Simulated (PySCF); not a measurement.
Gas-phase reaction: GaCl₂NH₂ + HCl = GaCl₂ + Cl + NH₃

Energies from PySCF, thermal terms from the rigid-rotor harmonic-oscillator model, ideal gas at 1 bar. † marks an energy on the PBE0/def2-TZVP geometry and frequencies; other levels use their own. MP2 freezes the core. 6-31G* has spherical d functions here. Open shells (unrestricted): GaCl₂ (multiplicity 2), Cl (multiplicity 2); the rest are closed-shell singlets. Spin-orbit splitting is ignored; it lowers the true energy and changes the entropy of Cl. B3LYP is the form with VWN-RPA correlation. Ga: all electrons, no relativistic terms. GaCl₂NH₂, GaCl₂: computed as isolated molecules; such fragments, hydroxides, amides, oligomers or adducts are transient or little studied in the gas. MP2 isn't extrapolated to the basis-set limit. Warning, point group unlike the PBE0 one: GaCl₂NH₂ (PBE/def2-SVP).

```
level               ΔH°(298 K), kJ
------------------  --------------
B3LYP/def2-TZVP†               ___
HF/6-31G*                      224
HF/def2-TZVP†                  245
MP2/def2-SVP†                  360
MP2/def2-TZVPP†                378
PBE/def2-SVP                   ___
PBE0/def2-QZVP†                ___
PBE0/def2-TZVP                 ___
r2SCAN/def2-TZVP†              347
ωB97X-V/def2-TZVP†             363
```

**Question.** What belongs in the gaps?

**Answer.** 
- B3LYP/def2-TZVP†, ΔH°(298 K), kJ: 321
- PBE/def2-SVP, ΔH°(298 K), kJ: 346
- PBE0/def2-QZVP†, ΔH°(298 K), kJ: 342
- PBE0/def2-TZVP, ΔH°(298 K), kJ: 342
